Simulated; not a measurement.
H₂FSb, singlet, geometry from GFN2-xTB (all electrons, no relativity); SC-NEVPT2/STO-3G, CASSCF(6,4) run with an electronic-structure code.

Here is a job for the program.
Input for the program:
```yaml
crystal:
  periodic: [false, false, false]
  atoms:
    - {symbol: Sb, position_ang: [-0.12818096, -0.17870086, 0.19565451]}
    - {symbol: H, position_ang: [0.43696655, -1.37782502, -0.85830501]}
    - {symbol: H, position_ang: [-1.46400797, 0.02110931, -0.82599279]}
    - {symbol: F, position_ang: [0.84047450, 1.16338442, -0.92156468]}
basis:
  gaussian:
    orbitals: STO-3G
magnetization: {spin_polarized: false}
correlation: {method: sc_nevpt2, electrons: all, active_space: {window: {electrons: 6, orbitals: 4}}}
```

Output, abridged:

```
Functional definition: HF
370 factors; integrals over basis functions are off by at most 3.5e-5 eV
mean field evaluation 1: about -172804.8277 eV, gradient 1.5e1 eV
mean field evaluation 2: about -172804.8665 eV, gradient 1.5e1 eV
mean field evaluation 4: about -172806.5226 eV, gradient 1.1e0 eV
mean field evaluation 8: about -172806.5290 eV, gradient 9.5e-6 eV
mean field -172806.52895814 eV, -6350.5228067394 hartree, gradient 1.9e-6 eV, S^2 0.000000; 0 other end points of the search recorded, 0 dependent functions left out
reference -172806.52895814 eV, -6350.5228067394 hartree; 31, 31 occupied and 3, 3 virtual orbitals, 370 factors
state -172807.46150787 eV, -6350.5570773100 hartree
state -172807.46150787 eV, -6350.5570773100 hartree; corrected -172808.22955562 eV, -6350.5853025440 hartree
Total energy: -172808.22955562 eV, -6350.5853025440 hartree
```
